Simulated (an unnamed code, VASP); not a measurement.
# Cross-check of Al8Ga4P11O48 (V_P1) between VASP and the unnamed code

Aim: how closely do two programs agree when they are given the same cell, functional and k mesh? The cell is taken from a series of runs on this material, whose earlier steps may have relaxed, scaled, displaced or heated it; both programs get it as it stands.

Main program and level: unnamed code; plane waves, with VASP 6.6.1 beside it; PBEsol.

### Step 1. Starting point

The cell holds 71 atoms: 8 Al, 4 Ga, 11 P and 48 O. Its edges and angles: a = 9.916 Å, b = 9.916 Å, c = 11.035 Å, α = 90.6°, β = 90.6°, γ = 60.3°. It derives from Al2GaP3O12 (Al2GaP3O12 (C2)). Nearest the centre at fractional (0.498, 0.732, 0.333): O70 at 1.46 Å, O37 at 1.66 Å, O44 at 1.73 Å, O63 at 1.82 Å, Ga10 at 2.40 Å, Al5 at 2.41 Å, Al3 at 2.57 Å, Ga12 at 2.58 Å. The cell carries charge −2.

Structure file:

```
Al Ga P O
1.0
     8.57541   -4.97795   -0.04272
     8.57541    4.97795   -0.04272
    -0.08387    0.00000   11.03430
Al Ga P O
8 4 11 48
Direct
  0.25310 0.49458 0.16674
  0.99538 0.24527 0.85170
  0.29651 0.93743 0.18951
  0.00444 0.72817 0.81892
  0.69334 0.56746 0.18944
  0.49549 0.23356 0.83140
  0.77655 0.01221 0.17173
  0.50164 0.75202 0.83062
  0.22310 0.28073 0.49387
  0.29885 0.76782 0.47289
  0.75631 0.23550 0.50029
  0.70371 0.73586 0.47595
  0.26874 0.20530 0.02130
  0.24219 0.02586 0.66851
  0.49757 0.24820 0.33538
  0.23218 0.75947 0.98523
  0.28603 0.50761 0.65192
  0.70631 0.30043 0.01307
  0.73699 0.97139 0.65065
  0.98688 0.25040 0.31673
  0.75431 0.76365 0.00420
  0.78595 0.49042 0.67608
  0.00618 0.74965 0.34025
  0.21899 0.45720 0.54512
  0.43054 0.38272 0.24400
  0.36820 0.19121 0.90958
  0.04354 0.31589 0.42281
  0.10249 0.08706 0.75508
  0.35216 0.06178 0.10161
  0.22790 0.35435 0.09192
  0.42710 0.36623 0.71066
  0.37487 0.20644 0.37710
  0.11342 0.22663 0.97346
  0.12532 0.11806 0.25223
  0.26850 0.16134 0.63045
  0.20451 0.95798 0.55719
  0.49809 0.75781 0.18453
  0.37556 0.70555 0.90420
  0.10130 0.77596 0.43794
  0.16373 0.57214 0.75352
  0.25680 0.61708 0.05714
  0.20575 0.89470 0.06641
  0.38971 0.90837 0.73571
  0.30047 0.80989 0.30722
  0.08471 0.81991 0.90573
  0.10852 0.59348 0.27284
  0.33257 0.62355 0.60561
  0.75841 0.36633 0.61443
  0.87955 0.38491 0.23425
  0.82494 0.26750 0.91252
  0.55839 0.30377 0.44308
  0.63555 0.06499 0.75914
  0.78263 0.16712 0.10461
  0.65033 0.45725 0.07662
  0.92917 0.41005 0.76060
  0.89010 0.18276 0.37541
  0.56623 0.30093 0.95065
  0.62700 0.09875 0.27836
  0.80074 0.06241 0.58385
  0.64424 0.92189 0.56693
  0.94744 0.87969 0.24305
  0.89577 0.68702 0.91959
  0.50767 0.73780 0.49715
  0.64038 0.59258 0.75106
  0.78835 0.64831 0.10596
  0.73351 0.91835 0.05439
  0.88114 0.82968 0.70153
  0.86603 0.74815 0.39433
  0.60580 0.80146 0.93316
  0.66560 0.63160 0.34620
  0.82455 0.58299 0.58752
```

### Step 2. The unnamed code: single point, PBEsol

The unnamed code runs on its default PAW (the set named soft_2) files.

A single point takes one fixed geometry, so differences don't come from the geometry; what else differs is listed under the comparison.

File input.yaml:

```yaml
crystal:
  checkpoint: "../qm2_M1.relax.run"
  host: checkpoint
total_charge: -2
basis:
  ecutwfc: 420
  xc_grid: 2
hamiltonian:
  xc: pbesol
kpoints:
  mp_grid: { grid: [2, 2, 2], shift: [0.5, 0.5, 0.5] }
magnetization:
  spin_polarized: true
  initial_magnetization: 1
  spin_locking: { lock_magnetization: hard }
scf:
  occupations: { method: fermi_dirac, width: 0.01 }
  max_iter: 80
output:
  forces: true
  eigenvalues: true
  charged_corrections:
    epsilon: [2.54, 2.5, 2.55]
    static_epsilon: [5.26, 4.93, 5.05]
    defect_position: [0.497818, 0.73189, 0.332605]
  eigenstates: { localisation: true }
  populations: true
  efg: {}
checkpoint:
  read: "../qm2_M1.relax.run"
  write: "../qm2_M1.point.run"
  compress: false
  write_wavefunctions: false
  write_every: 100000
```

The run is started by

```sh
$ dft run input.yaml --threads 8 --pin off --max-ram 14131MiB --backend cpu --events-out ev --progress --plain --runs-dir out
```

Numbers of over 12 decimals in the logs are rounded to 6 here.

What it wrote:

```text
crystal.checkpoint: the structure is that of <dir>, a `relax` run, at its step 52: its result, under pbesol at a charge of -2 e; 71 atoms read, 0 with a starting moment; crystal.structure_sha256 for this input is
Engine: dft, aarch64-unknown-linux-gnu
Pseudopotentials: kind: paw
Pseudopotential: Al, paw, valence charge 3, recommended cutoff 420 eV (normal), Al.paw
Pseudopotential: Ga, paw, valence charge 13, recommended cutoff 420 eV (normal), Ga.paw
Pseudopotential: P, paw, valence charge 5, recommended cutoff 420 eV (normal), P.paw
Pseudopotential: O, paw, valence charge 6, recommended cutoff 420 eV (normal), O.paw
Functional definition: PBEsol
  exchange = pbesol_x
  correlation = pbesol_c
Crystal: 71 atoms, lattice volume = 942.028 Å³
Basis set: ecut = 420 eV, 18429 PW (Γ), exchange–correlation on 144×144×150 points (8 copies of the dense FFT grid, shifted against one another)
Bands: 282, of which v1, the nominal top of the filled ones, is band 211 counted from 1 (210 counted from 0)
Symmetry: 1 space group operations
Space group: P1 (ITA 1), of the structure as read, at distance tolerance 9.8e-5 Å
Magnetic group: BNS 1.1 (UNI 1), of the structure as read, at distance tolerance 9.8e-5 Å
k-points: 4 of 8 (time reversal used)
Non-local potential: Al, projectors of the file, l = 0: 2, l = 1: 2, l = 2: 1
Non-local potential: Ga, projectors of the file, l = 0: 2, l = 1: 2, l = 2: 3, l = 3: 1
Non-local potential: P, projectors of the file, l = 0: 2, l = 1: 2, l = 2: 2
Non-local potential: O, projectors of the file, l = 0: 2, l = 1: 2, l = 2: 1
PAW form: soft (Blöchl's): semilocal exchange-correlation on the pseudo side does not see the compensation charge
PAW frozen core: Al, regenerated for the run's functional, and the local potential with it (the file was generated under x = pbe(κ = 0.804, μ = 0.219515), c = pbe(β = 0.066725))
PAW frozen core: Ga, regenerated for the run's functional, and the local potential with it (the file was generated under x = pbe(κ = 0.804, μ = 0.219515), c = pbe(β = 0.066725))
PAW frozen core: P, regenerated for the run's functional, and the local potential with it (the file was generated under x = pbe(κ = 0.804, μ = 0.219515), c = pbe(β = 0.066725))
PAW frozen core: O, regenerated for the run's functional, and the local potential with it (the file was generated under x = pbe(κ = 0.804, μ = 0.219515), c = pbe(β = 0.066725))
PAW one-centre angular grid: Al, 110 points (default); XC on 64 Gauss nodes
PAW one-centre angular grid: Ga, 590 points (default); XC on 64 Gauss nodes
PAW one-centre angular grid: P, 110 points (default); XC on 64 Gauss nodes
PAW one-centre angular grid: O, 110 points (default); XC on 64 Gauss nodes
Initial density: read from a saved state, or passed on in memory by an earlier SCF of this step, an earlier step, the calling program or the single point that the run made first
Stability of the state it starts from, as read at its close in the collinear treatment: not read negative (Ritz values of 1 − χ₀K, real part plus size of imaginary part, from 0.95 to 1.3, by its mixing steps under no symmetry); read among states of the locked total moment alone; its run was given moments
Starting moments: Σ|m| = 1 μB on 71 of 71 sites; this step starts from the density that it was given
Initial wavefunctions: pseudopotential atomic-orbital guess — the wavefunctions supplied were not used: k-point sampling differs
Functional: x = pbesol(κ = 0.804, μ = 0.123457), c = pbesol(β = 0.046)
iter 1 solved again at ethr=2.15e-7 eV; its pass at ethr=3.10e-3 eV (dr2=9.05e-4 eV) is discarded
SCF iter   1: F=—  HF=-54265.540613 eV  |F-HF|=—  |Δ(HF+E_count)|=         —  Δρ=2.03e-4 (↑9.18e-5 ↓2.03e-4)  dr2=2.60e-4  dr2_m=8.56e-5  M=1.000 μB ∫|m|=2.736 μB  β_m=0.30  ethr=2.15e-7  ⟨swp⟩=9.6  Hψ=19641  notcnv=0
preconditioner: auto → Resta (q_TF=auto, 2.386 Å⁻¹)  ε∞=3.2  [insulator: Δε(μ)=0.588 eV  Ē_g=16.613 eV  σ=0.010 eV  W_gap=1.00  n_scr=214 (ndim 8)  ℏωp=24.8 eV  f_vac=0.143  D(μ)=0.00/eV (n_scr^D=0)  ε∞_Penn≈3.2]
spin=Collinear: Resta preconditioning applied to the charge; magnetization (m = ρ↑ − ρ↓) channel mixes plain (no charge-response kernel on spin).
SCF iter   2: F=—  HF=-54265.540591 eV  |F-HF|=—  |Δ(HF+E_count)|=   2.25e-5  Δρ=1.31e-4 (↑6.64e-5 ↓1.31e-4)  dr2=9.24e-5  dr2_m=4.07e-5  M=1.000 μB ∫|m|=2.736 μB  β_m=0.42  ethr=6.17e-8  ⟨swp⟩=2.8  Hψ=3049  notcnv=0
SCF iter   3: F=—  HF=-54265.539378 eV  |F-HF|=—  |Δ(HF+E_count)|=   1.21e-3  Δρ=1.09e-4 (↑4.36e-5 ↓1.09e-4)  dr2=9.70e-5  dr2_m=3.16e-5  M=1.000 μB ∫|m|=2.735 μB  β_m=0.53  ethr=2.20e-8  ⟨swp⟩=2.6  Hψ=3906  notcnv=0
[...]
k-point 2 ↑: bands = [... 207 lower, 2.4615, 2.5315, 2.7040, 2.8184, 4.1231, 7.6191, 8.0860, 8.3865, ... 67 higher]
  k-point 3 ↓: bands = [... 207 lower, 2.6209, 2.8494, 3.0166, 3.6276, 4.2910, 7.6452, 8.1049, 8.3958, ... 67 higher]
--- Löwdin populations: 71 sites ---
  site symbol       q [e]    m [muB]
     0     Al      1.6292     0.0005
     1     Al      1.6152     0.0000
     2     Ga     11.8975    -0.0000
     3      P      2.7874    -0.0000
     4      P      2.8022    -0.0008
     5      P      2.8046    -0.0000
     6      O      6.7282     0.0000
     7      O      6.7956     0.0000
     8      O      6.8024     0.0001
     9      O      6.7310    -0.0002
    10      O      6.7966     0.0005
    11      O      6.7732     0.0004
    12      O      6.8045     0.0003
    13      O      6.7986    -0.0000
    14      O      6.7270     0.0000
    15      O      6.8020     0.0001
    16      O      6.7715    -0.0043
    17      O      6.7286    -0.0001
    18     Al      1.7048     0.0106
    19     Al      1.6168    -0.0001
    20     Ga     11.9605    -0.0052
    21      P      2.7847    -0.0004
    22      P      2.8039    -0.0001
    23      O      6.7248     0.0158
[...]
63      O      6.7974     0.0020
    64      O      6.7783    -0.0170
    65      O      6.7977     0.0003
    66      O      6.8007     0.0000
    67      O      6.7436    -0.0016
    68      O      6.7919     0.0013
    69      O      6.4932     0.7348
    70      O      6.7194     0.0016
  spilling = 0.012661 (of n_electrons = 421.000000)
```

It took 1.8 min on 8 threads of Arm Neoverse V2, shared host; peak memory 8.8 GiB.

Reading the cycles: dr2 is the Hartree energy of the density residual (eV), the measure of convergence; HF is the Harris–Foulkes estimate of the energy, which meets the free energy F at convergence.

### Step 3. VASP: single point, PBEsol

The same cell, functional, mesh and smearing now go to VASP, with its own data sets.

Lines of VASP's logs that name or quote its potential files are left out.

File INCAR:

```
SYSTEM = Al8Ga4P11O48
PREC = Accurate
ENCUT = 520
EDIFF = 1E-06
NELM = 200
ISMEAR = -1
SIGMA = 0.01
LREAL = Auto
ALGO = Normal
GGA = PS
NELECT = 421
NBANDS = 264
ISPIN = 2
MAGMOM = -0 0 0 0 0 -0 0 -0 0 -0 0 -0 -0 0 -0 0 -0 0 -0 0 0 0 -0 0 0 0 -0 0 0 0 -0 -0 0 -0 -0 0.01 0.01 0 -0.03 0 -0 0.01 0 -0.42 0 0 0 -0 0.03 0 -0 -0 0 0 0 -0 -0 -0 0 0 0 -0 0.66 0 -0.01 0 0 -0 0 0.61 0
LORBIT = 11
LWAVE = .FALSE.
LCHARG = .FALSE.
ISIF = 2
ISYM = 0
NUPDOWN = 1
LASPH = .TRUE.
GGA_COMPAT = .FALSE.
KPAR = 4
```

File POSCAR:

```
Al8Ga4P11O48
1.0
    8.5754128112     -4.9779479945     -0.0427180058
    8.5754128112      4.9779479945     -0.0427180058
   -0.0838676572      0.0000000000     11.0343038487
Al Ga P O
8 4 11 48
Direct
    0.2530997538      0.4945811478      0.1667390652
    0.9953839353      0.2452713313      0.8516964778
    0.2965090608      0.9374254957      0.1895065597
    0.0044392039      0.7281746199      0.8189152152
    0.6933383457      0.5674616792      0.1894353829
    0.4954891488      0.2335630158      0.8313992347
    0.7765453279      0.0122063889      0.1717272738
    0.5016411957      0.7520238128      0.8306209233
    0.2231040739      0.2807336215      0.4938694765
    0.2988475858      0.7678177473      0.4728910169
    0.7563064291      0.2355015759      0.5002921417
    0.7037070313      0.7358600291      0.4759529719
    0.2687410130      0.2052993669      0.0212992863
    0.2421937024      0.0258596855      0.6685102555
    0.4975715118      0.2481990613      0.3353777511
    0.2321799344      0.7594738356      0.9852321280
    0.2860335787      0.5076118438      0.6519210577
    0.7063078370      0.3004251851      0.0130675328
    0.7369907301      0.9713931343      0.6506456459
    0.9868829203      0.2504015379      0.3167278027
    0.7543081482      0.7636522512      0.0041973598
    0.7859453763      0.4904198855      0.6760780753
    0.0061793571      0.7496465924      0.3402481230
    0.2189860172      0.4572043748      0.5451151466
    0.4305427760      0.3827165294      0.2439980702
    0.3682046941      0.1912138456      0.9095803179
    0.0435419731      0.3158882793      0.4228149211
    0.1024857099      0.0870630706      0.7550785570
    0.3521597447      0.0617834858      0.1016101455
    0.2279009075      0.3543544897      0.0919200077
    0.4270987169      0.3662280583      0.7106642179
    0.3748724212      0.2064396566      0.3770963500
    0.1134195300      0.2266262448      0.9734598034
    0.1253204498      0.1180643958      0.2522263711
    0.2684978718      0.1613443245      0.6304505194
    0.2045088227      0.9579811422      0.5571932875
    0.4980923318      0.7578076152      0.1845307038
    0.3755591928      0.7055508576      0.9042004323
    0.1013021240      0.7759610473      0.4379440181
    0.1637321852      0.5721368906      0.7535196067
    0.2568039607      0.6170799789      0.0571395059
    0.2057530697      0.8946980149      0.0664147122
    0.3897120838      0.9083678524      0.7357128723
    0.3004714032      0.8098933877      0.3072249200
    0.0847073230      0.8199084611      0.9057311300
    0.1085225610      0.5934763171      0.2728351261
    0.3325674590      0.6235479317      0.6056080813
    0.7584082403      0.3663250193      0.6144333443
    0.8795469352      0.3849062703      0.2342519951
    0.8249432211      0.2675022092      0.9125217325
    0.5583880768      0.3037686942      0.4430845616
    0.6355527838      0.0649943777      0.7591398982
    0.7826280322      0.1671155991      0.1046083378
    0.6503291879      0.4572489482      0.0766232033
    0.9291704107      0.4100483404      0.7605965886
    0.8901003110      0.1827636727      0.3754061004
    0.5662301759      0.3009299859      0.9506464490
    0.6269955601      0.0987458848      0.2783563895
    0.8007415916      0.0624091267      0.5838539068
    0.6442351645      0.9218885497      0.5669305706
    0.9474404910      0.8796898490      0.2430517348
    0.8957665083      0.6870210386      0.9195859830
    0.5076658557      0.7378017510      0.4971452795
    0.6403822866      0.5925829581      0.7510621763
    0.7883526009      0.6483114631      0.1059593305
    0.7335104137      0.9183545049      0.0543931652
    0.8811446328      0.8296764372      0.7015272513
    0.8660262562      0.7481543811      0.3943273546
    0.6057968330      0.8014567337      0.9331563125
    0.6656028273      0.6316044186      0.3462027353
    0.8245476897      0.5829875120      0.5875211238
```

File KPOINTS:

```
Points of the shifted mesh
8
Reciprocal
 0.2500000000  0.2500000000  0.2500000000 1
 0.2500000000  0.2500000000  0.7500000000 1
 0.2500000000  0.7500000000  0.2500000000 1
 0.2500000000  0.7500000000  0.7500000000 1
 0.7500000000  0.2500000000  0.2500000000 1
 0.7500000000  0.2500000000  0.7500000000 1
 0.7500000000  0.7500000000  0.2500000000 1
 0.7500000000  0.7500000000  0.7500000000 1
```

The projector-augmented-wave data sets are Al, Ga_d, P and O (PBE family, release 64).

The run is started by

```sh
$ mpirun -np 8 vasp_std
```

What it wrote:

```text
[banner, memory and clock lines left out]
running    8 mpi-ranks, on    1 nodes
[...]
|                                                                             |
|           W    W    AA    RRRRR   N    N  II  N    N   GGGG   !!!           |
|           W    W   A  A   R    R  NN   N  II  NN   N  G    G  !!!           |
|           W    W  A    A  R    R  N N  N  II  N N  N  G       !!!           |
|           W WW W  AAAAAA  RRRRR   N  N N  II  N  N N  G  GGG   !            |
|           WW  WW  A    A  R   R   N   NN  II  N   NN  G    G                |
|           W    W  A    A  R    R  N    N  II  N    N   GGGG   !!!           |
|                                                                             |
|     For optimal performance we recommend to set                             |
|       NCORE = 2 up to number-of-cores-per-socket                            |
|     NCORE specifies how many cores store one orbital (NPAR=cpu/NCORE).      |
|     This setting can greatly improve the performance of VASP for DFT.       |
[...]
DAV:   5    -0.586831772110E+03   -0.15473E+01   -0.15407E+01 11088   0.923E+00BRMIX: very serious problems
 the old and the new charge density differ
 old charge density:   419.00000 new  421.00000
BRMIX: very serious problems
 the old and the new charge density differ
 old charge density:   419.00000 new  421.00000
BRMIX: very serious problems
 the old and the new charge density differ
 old charge density:   419.00000 new  421.00000
BRMIX: very serious problems
 the old and the new charge density differ
 old charge density:   419.00000 new  421.00000
    0.785E+01
DAV:   6    -0.520726454299E+03    0.66105E+02   -0.26981E+02 13320   0.507E+01    0.410E+01
DAV:   7    -0.521388183156E+03   -0.66173E+00   -0.26599E+01 10912   0.123E+01    0.172E+01
DAV:   8    -0.522793082681E+03   -0.14049E+01   -0.37301E+01 13816   0.972E+00    0.177E+01
DAV:   9    -0.521756623597E+03    0.10365E+01   -0.25348E+01 13296   0.652E+00    0.143E+01
[...]
DAV:  25    -0.521014787766E+03   -0.22772E-05   -0.12562E-05  8448   0.726E-03    0.753E-03
DAV:  26    -0.521014788834E+03   -0.10684E-05   -0.24703E-06  7336   0.550E-03    0.408E-03
DAV:  27    -0.521014789109E+03   -0.27514E-06   -0.11095E-06  6616   0.402E-03
   1 F= -.52101479E+03 E0= -.52101479E+03  d E =-.362508E-11  mag=     1.0000
```

Parts of OUTCAR (step 3):

```text
  FREE ENERGIE OF THE ION-ELECTRON SYSTEM (eV)
  ---------------------------------------------------
  free  energy   TOTEN  =      -521.0147891094 eV

  energy  without entropy=     -521.0147891094  energy(sigma->0) =     -521.01478911

 magnetization (x)
# of ion       s       p       d       tot
------------------------------------------
    1       -0.000  -0.000   0.000  -0.000
    2        0.000   0.000   0.000   0.000
    3        0.002   0.003   0.000   0.005
    4        0.000   0.000   0.000   0.000
    5        0.001   0.001   0.000   0.002
    6       -0.000  -0.000   0.000  -0.000
    7        0.000   0.000   0.000   0.000
    8       -0.000  -0.000   0.000  -0.000
    9       -0.000   0.000   0.000   0.000
   10       -0.001  -0.003  -0.001  -0.006
   11        0.000   0.000   0.000   0.000
   12       -0.007  -0.011   0.000  -0.018
   13       -0.000  -0.000   0.000  -0.000
[...]
--------------------------------------------------
tot          0.013   0.811  -0.001   0.823

[... 2 further parts left out ...]
[key lines of the parts left out:]
E-fermi :   1.6141
```

The cell is charged against a uniform background.

The run ends at a pressure of 1.05 GPa, with forces up to 0.065 eV/Å.

### Step 4. Comparison

Known differences besides the potentials themselves: VASP starts from the moments at which the unnamed code ended; the cutoff is 420 eV in the unnamed code and 520 eV in VASP (PREC = Accurate, projectors in real space); the unnamed code makes its cores anew for this functional, VASP keeps those of its PBE data sets; site moments are counted in spheres of each program's own size. Total energies have different zeros and are not compared.

The two programs side by side:

```tsv
quantity	unnamed code	VASP	difference
total moment, fixed by the input (μB)	1.00	1.00	0.00
moment on O63 (μB)	0.66	0.62	+0.03
moment on O70 (μB)	0.61	0.61	0.00
moment on O44 (μB)	-0.42	-0.42	0.00
```

The largest component of a force difference here is 49 meV/Å. The cell carries a charge of -2 e against a uniform background, so its pressure also hangs on how the neutralising background is counted, and in a defect's cell a gap may be the spacing between its levels.

### Step 5. Outcome

```json
{
  "r.m.s. force difference (single point, PBEsol)": "19 meV/Å"
}
```

What this shows: The r.m.s. force difference is 19 meV/Å (single point, PBEsol), beyond the 12 meV/Å picked in this series as the mark of a large difference. What causes the difference of the single point, PBEsol pair stays open here. How closely two codes agree says nothing of how well the functional describes the real material.

[Lines on the potential files, build, host, timing and source positions are cut from VASP's logs without a mark.]

[Logs are printed without paths, hosts, clocks, repeated set-up lines and the standing remarks that a program may print on its own settings, such as how far it seeks lower states.]

[Hosts, paths, dates, database ids (printed as entryN), source tags and the programs' standing remarks are cut or masked in the printed files.]

[VASP runs that did not converge can be left out without a line of their own.]
